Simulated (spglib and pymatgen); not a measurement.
```cif
data_Cr4S8Ti2
_chemical_formula_sum 'Ti2 Cr4 S8'
_space_group_name_H-M_alt 'Cm'
_space_group_IT_number 8
_space_group_name_Hall 'C -2y'
_cell_length_a 12.74469
_cell_length_b 3.45061
_cell_length_c 6.03959
_cell_angle_alpha 90.000
_cell_angle_beta 116.379
_cell_angle_gamma 90.000
loop_
_space_group_symop_operation_xyz
  'x, y, z'
  'x, -y, z'
  'x+1/2, y+1/2, z'
  'x+1/2, -y+1/2, z'
loop_
_atom_site_label
_atom_site_type_symbol
_atom_site_symmetry_multiplicity
_atom_site_Wyckoff_symbol
_atom_site_fract_x
_atom_site_fract_y
_atom_site_fract_z
_atom_site_occupancy
Ti1 Ti 2 a 0.24181 0.00000 0.21742 1
Cr1 Cr 2 a 0.26154 0.50000 0.78260 1
Cr2 Cr 2 a 0.49600 0.00000 0.49595 1
S1 S 2 a 0.36671 0.50000 0.52689 1
S2 S 2 a 0.13249 0.00000 0.48264 1
S3 S 2 a 0.38058 0.00000 0.04777 1
S4 S 2 a 0.12086 0.50000 0.94673 1
```

### Question
Compute the powder pattern for neutron radiation (λ = 1.5401 Å).

### Answer
Simulated powder pattern, neutron, λ = 1.5401 Å (kinematic, ideal powder, no thermal factors, coherent scattering alone; the 30 strongest lines at most, above 1 %, up to 2θ = 90°):

```json
[
 {"2θ (°)": "16.36", "d (Å)": "5.411", "I/Imax (%)": "75", "hkl": "(001)"},
 {"2θ (°)": "16.82", "d (Å)": "5.265", "I/Imax (%)": "69", "hkl": "(-2 0 1)"},
 {"2θ (°)": "26.96", "d (Å)": "3.303", "I/Imax (%)": "56", "hkl": "(110)"},
 {"2θ (°)": "27.25", "d (Å)": "3.268", "I/Imax (%)": "22", "hkl": "(201)"},
 {"2θ (°)": "28.09", "d (Å)": "3.173", "I/Imax (%)": "26", "hkl": "(-4 0 1)"},
 {"2θ (°)": "31.30", "d (Å)": "2.854", "I/Imax (%)": "19", "hkl": "(400)"},
 {"2θ (°)": "33.07", "d (Å)": "2.705", "I/Imax (%)": "57", "hkl": "(002)"},
 {"2θ (°)": "33.52", "d (Å)": "2.671", "I/Imax (%)": "24", "hkl": "(111)"},
 {"2θ (°)": "33.98", "d (Å)": "2.635", "I/Imax (%)": "100", "hkl": "(-3 1 1)"},
 {"2θ (°)": "35.06", "d (Å)": "2.556", "I/Imax (%)": "41", "hkl": "(310)"},
 {"2θ (°)": "40.24", "d (Å)": "2.239", "I/Imax (%)": "19", "hkl": "(-1 1 2)"},
 {"2θ (°)": "40.64", "d (Å)": "2.218", "I/Imax (%)": "20", "hkl": "(-3 1 2)"},
 {"2θ (°)": "43.38", "d (Å)": "2.084", "I/Imax (%)": "38", "hkl": "(311)"},
 {"2θ (°)": "44.13", "d (Å)": "2.050", "I/Imax (%)": "31", "hkl": "(-5 1 1)"},
 {"2θ (°)": "45.96", "d (Å)": "1.972", "I/Imax (%)": "23", "hkl": "(112)"},
 {"2θ (°)": "47.04", "d (Å)": "1.930", "I/Imax (%)": "22", "hkl": "(-5 1 2)"},
 {"2θ (°)": "52.59", "d (Å)": "1.738", "I/Imax (%)": "63", "hkl": "(-3 1 3)"},
 {"2θ (°)": "53.02", "d (Å)": "1.725", "I/Imax (%)": "30", "hkl": "(020)"},
 {"2θ (°)": "56.35", "d (Å)": "1.631", "I/Imax (%)": "17", "hkl": "(312)"},
 {"2θ (°)": "56.83", "d (Å)": "1.618", "I/Imax (%)": "41", "hkl": "(511)"},
 {"2θ (°)": "58.08", "d (Å)": "1.586", "I/Imax (%)": "20", "hkl": "(-8 0 2)"},
 {"2θ (°)": "63.93", "d (Å)": "1.455", "I/Imax (%)": "37", "hkl": "(022)"},
 {"2θ (°)": "64.29", "d (Å)": "1.447", "I/Imax (%)": "16", "hkl": "(-6 0 4)"},
 {"2θ (°)": "65.31", "d (Å)": "1.427", "I/Imax (%)": "20", "hkl": "(800)"},
 {"2θ (°)": "82.52", "d (Å)": "1.168", "I/Imax (%)": "25", "hkl": "(-8 2 2)"},
 {"2θ (°)": "86.46", "d (Å)": "1.124", "I/Imax (%)": "27", "hkl": "(-3 1 5)"},
 {"2θ (°)": "86.99", "d (Å)": "1.119", "I/Imax (%)": "28", "hkl": "(513)"},
 {"2θ (°)": "87.97", "d (Å)": "1.109", "I/Imax (%)": "22", "hkl": "(-6 2 4)"},
 {"2θ (°)": "88.15", "d (Å)": "1.107", "I/Imax (%)": "23", "hkl": "(-3 3 1)"},
 {"2θ (°)": "88.89", "d (Å)": "1.100", "I/Imax (%)": "28", "hkl": "(820)"}
]
```

Coordinates from mp-1217360 of the Materials Project (computed, not measured). By spglib and pymatgen, symprec 0.01 Å.
